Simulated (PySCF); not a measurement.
Gas-phase reaction: BCl₃ + 2 BH₃ ⇌ 3 BH + 3 HCl

Energies from PySCF, thermal terms from the rigid-rotor harmonic-oscillator model, ideal gas at 1 bar. The comparison is the NASA 1993 polynomial table, which mixes measured and estimated data. † marks an energy on the PBE0/def2-TZVP geometry and frequencies. MP2 freezes the core. All species are closed-shell singlets. B3LYP is the form with VWN-RPA correlation. MP2 isn't extrapolated to the basis-set limit. The table's entry may be an old estimate for BH₃, BH (not checked at source).

B3LYP/def2-TZVP† gives ΔH°(298 K) = 1294.8 kJ.

Task: What does MP2/def2-SVP† give, and where does the table lie?

Result: MP2/def2-SVP†: 1371.2 kJ. Table: 1240.6 kJ.
